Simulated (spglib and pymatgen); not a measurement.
This cell was written in a non-standard basis with a shifted origin.

```
CELL_PARAMETERS angstrom
     -2.92005     7.32392    -2.73604
      0.69877    -3.21809    -0.87426
     -3.85494     2.29150     1.76236
ATOMIC_POSITIONS crystal
  H  0.66488 0.12477 0.09321
  H  0.16488 0.12477 0.09321
  H  0.66488 0.12477 0.59321
  H  0.16488 0.12477 0.59321
  Zr 0.41488 0.12477 0.09321
  Zr 0.91488 0.12477 0.59321
```

Problem. Determine the space group and list the independent atoms.

Solution. Cubic, point group m-3m, Pearson symbol cF12, fluorite structure; the primitive cell holds 3 atoms. Sites, in one of the equivalent choices of origin:

Space group Fm-3m (No. 225); a = b = c = 4.8185 Å, α = β = γ = 90.00°

```json
[
 {"atom": "Zr", "site": "4a", "symmetry": "m-3m", "x": "0.0000", "y": "0.0000", "z": "0.0000"},
 {"atom": "H", "site": "8c", "symmetry": "-43m", "x": "0.2500", "y": "0.2500", "z": "0.2500"}
]
```

The structure is the DFT-relaxed one (GGA, GGA+U or r2SCAN) of Materials Project entry mp-24155. By spglib and pymatgen, symprec 0.01 Å.
